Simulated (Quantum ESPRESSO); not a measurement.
## Electric field gradients in Cs$_{2}$AlInF$_{6}$

```
CELL_PARAMETERS angstrom
      0.00000     4.58276     4.58276
      4.58276     0.00000     4.58276
      4.58276     4.58276     0.00000
ATOMIC_POSITIONS crystal
  Cs 0.75000 0.75000 0.75000
  Cs 0.25000 0.25000 0.25000
  Al 0.00000 0.00000 0.00000
  In 0.50000 0.50000 0.50000
  F  0.79785 0.20215 0.20215
  F  0.20215 0.79785 0.79785
  F  0.20215 0.79785 0.20215
  F  0.79785 0.20215 0.79785
  F  0.20215 0.20215 0.79785
  F  0.79785 0.79785 0.20215
```
The cell comes from the Materials Project (a computed structure). It is Cs2AlInF6 in Fm-3m; whether this form has been observed was not checked. Stability against distortions was not tested.

Computed: field gradients by PBE PAW (JTH datasets; density from pw.x of a modified build of Quantum ESPRESSO, gradients reconstructed from it by a script), 22.5 Ha, k-mesh 4×4×4 through Γ.

```json
[
 {"site": "Cs (atoms 1, 2)", "site symmetry": "-43m", "Vzz (10²¹ V/m²)": "0", "η_Q": "–", "∣C_Q∣ (MHz)": "0 (¹³³Cs)"},
 {"site": "Al (atom 3)", "site symmetry": "m-3m", "Vzz (10²¹ V/m²)": "0", "η_Q": "–", "∣C_Q∣ (MHz)": "0 (²⁷Al)"},
 {"site": "In (atom 4)", "site symmetry": "m-3m", "Vzz (10²¹ V/m²)": "0", "η_Q": "–", "∣C_Q∣ (MHz)": "0 (¹¹⁵In)"},
 {"site": "F (atoms 5, 6, 7, 8, 9, 10)", "site symmetry": "4mm", "Vzz (10²¹ V/m²)": "7.37", "η_Q": "0.00", "∣C_Q∣ (MHz)": "–"}
]
```

Quadrupole moments taken as inputs (sizes, barn, from the tables of PySCF and pymatgen): ¹³³Cs 0.00343, ²⁷Al 0.1466, ¹¹⁵In 0.77.

Principal values are ordered |Vxx| ≤ |Vyy| ≤ |Vzz|, η = (Vxx − Vyy)/Vzz, and C_Q = eQVzz/h is given by its size. Cores are frozen. Against all-electron runs on small test molecules, this scheme's |Vzz| missed by −6 to +4 % (−29 % in KF) on F.
